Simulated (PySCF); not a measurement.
Gas-phase reaction: InCH3 + 3 HF = InF3 + 4 H + CH2

Computed with PySCF (xtb for GFN2) and rigid-rotor harmonic-oscillator thermochemistry at 1 bar. † marks an energy on the PBE0/def2-TZVP geometry and frequencies; other levels use their own. CCSD(T) freezes the core. Open shells (unrestricted): H (multiplicity 2), CH2 (multiplicity 3); the rest are closed-shell singlets. GFN2 has no spin-polarisation term. In: scalar-relativistic def2 core potential, no spin-orbit coupling. InCH3: computed as isolated molecules; such fragments, hydroxides, amides, oligomers or adducts are transient or little studied in the gas. CCSD(T) isn't extrapolated to the basis-set limit; its ΔH°(298 K) is 1091.2 kJ in def2-SVP and 1177.2 kJ in def2-TZVPP. The harmonic model lacks anharmonicity and excited electronic states, which grow with temperature; levels with a mode under 35 cm⁻¹ are left out.

ΔH° and ΔS° at 298 K: BLYP/def2-TZVP† 1146 kJ, 184 J/K; CCSD(T)/def2-SVP† 1091 kJ, 184 J/K; CCSD(T)/def2-TZVPP† 1177 kJ, 184 J/K; GFN2-xTB 1314 kJ, 202 J/K; HF/def2-TZVP† 814 kJ, 184 J/K; M06-2X/def2-TZVP† 1129 kJ, 184 J/K.

Q: With the heat capacities included, give log10 K (1 bar) at 600, 1000, 1400, 1600, 2000 K from BLYP/def2-TZVP†, CCSD(T)/def2-SVP†, CCSD(T)/def2-TZVPP†, GFN2-xTB, HF/def2-TZVP†, M06-2X/def2-TZVP†.

A: 
```csv
T (K),BLYP/def2-TZVP†,CCSD(T)/def2-SVP†,CCSD(T)/def2-TZVPP†,GFN2-xTB,HF/def2-TZVP†,M06-2X/def2-TZVP†
600,-89.7,-84.9,-92.4,-103.3,-60.8,-88.2
1000,-49.0,-46.2,-50.6,-56.7,-31.7,-48.1
1400,-31.4,-29.3,-32.5,-36.5,-19.0,-30.7
1600,-25.8,-24.0,-26.8,-30.2,-15.0,-25.3
2000,-18.0,-16.5,-18.8,-21.2,-9.3,-17.5
```
